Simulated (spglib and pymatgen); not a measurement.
ErNi2B2C structure problem

```cif
data_C2B4Er2Ni4
_chemical_formula_sum 'Er2 Ni4 B4 C2'
_space_group_name_H-M_alt 'I4/mmm'
_space_group_IT_number 139
_space_group_name_Hall '-I 4 2'
_cell_length_a 3.51229
_cell_length_b 3.51229
_cell_length_c 10.43413
_cell_angle_alpha 90.000
_cell_angle_beta 90.000
_cell_angle_gamma 90.000
loop_
_atom_site_label
_atom_site_type_symbol
_atom_site_symmetry_multiplicity
_atom_site_Wyckoff_symbol
_atom_site_fract_x
_atom_site_fract_y
_atom_site_fract_z
_atom_site_occupancy
Er1 Er 2 a 0.00000 0.00000 0.00000 1
Ni1 Ni 4 d 0.00000 0.50000 0.25000 1
B1 B 4 e 0.00000 0.00000 0.35724 1
C1 C 2 b 0.00000 0.00000 0.50000 1
```

### Question
Compute the powder pattern for Cu Kα radiation (λ = 1.54184 Å).

### Answer
Simulated powder pattern, Cu Kα, λ = 1.54184 Å (kinematic, ideal powder, no thermal factors, no anomalous dispersion; the 30 strongest lines at most, above 1 %, up to 2θ = 90°):

```
2θ (°)  d (Å)  I/Imax (%)    hkl
------  -----  ----------  -----
17.00   5.217         3.7  (002)
26.78   3.329          65  (101)
34.38   2.609          36  (004)
36.17   2.484         3.0  (110)
36.35   2.471          42  (103)
40.22   2.242         100  (112)
50.90   1.794          15  (105)
52.08   1.756          26  (200)
55.19   1.664         1.0  (202)
59.51   1.553          16  (211)
63.90   1.457          23  (204)
65.17   1.432          16  (213)
65.53   1.425          24  (116)
68.37   1.372         5.0  (107)
72.47   1.304         4.4  (008)
75.80   1.255         9.1  (215)
76.75   1.242         7.8  (220)
83.00   1.163         3.2  (301)
86.88   1.121         9.7  (224)
88.02   1.110         3.6  (303)
88.89   1.101         3.2  (109)
```

Structure: Materials Project mp-6098, relaxed with DFT. (spglib and pymatgen; tolerance 0.01 Å.)
